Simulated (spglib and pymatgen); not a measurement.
**RbNbWO$_{6}$ in Imma**

Space group Imma (No. 74); a = 7.4122 Å, b = 7.4805 Å, c = 10.5602 Å, α = β = γ = 90.00°

```json
[
 {"atom": "Rb", "site": "4e", "symmetry": "mm2", "x": "0.0000", "y": "0.7500", "z": "0.1261"},
 {"atom": "Nb", "site": "4b", "symmetry": "2/m..", "x": "0.0000", "y": "0.0000", "z": "0.5000"},
 {"atom": "W", "site": "4c", "symmetry": ".2/m.", "x": "0.2500", "y": "0.2500", "z": "0.2500"},
 {"atom": "O", "site": "4e", "symmetry": "mm2", "x": "0.0000", "y": "0.2500", "z": "0.1910"},
 {"atom": "O", "site": "4e", "symmetry": "mm2", "x": "0.0000", "y": "0.2500", "z": "0.5637"},
 {"atom": "O", "site": "16j", "symmetry": "1", "x": "0.3096", "y": "0.0675", "z": "0.1272"}
]
```

Q: How many optical modes are there at Γ, of which symmetry, and which show in IR and Raman spectra?

A: Point group mmm, 18 atoms in the primitive cell, 54 modes. Γ = 6Ag + 3B1g + 6B2g + 6B3g + 5Au + 10B1u + 9B2u + 9B3u. Acoustic: B1u + B2u + B3u. IR active: 9B1u + 8B2u + 8B3u. Raman active: 6Ag + 3B1g + 6B2g + 6B3g. Silent: 5Au. (Labels as in phonopy's character tables, standard setting.)

The structure is the DFT-relaxed one (GGA, GGA+U or r2SCAN) of Materials Project entry mp-1219587. By spglib and pymatgen, symprec 0.01 Å.
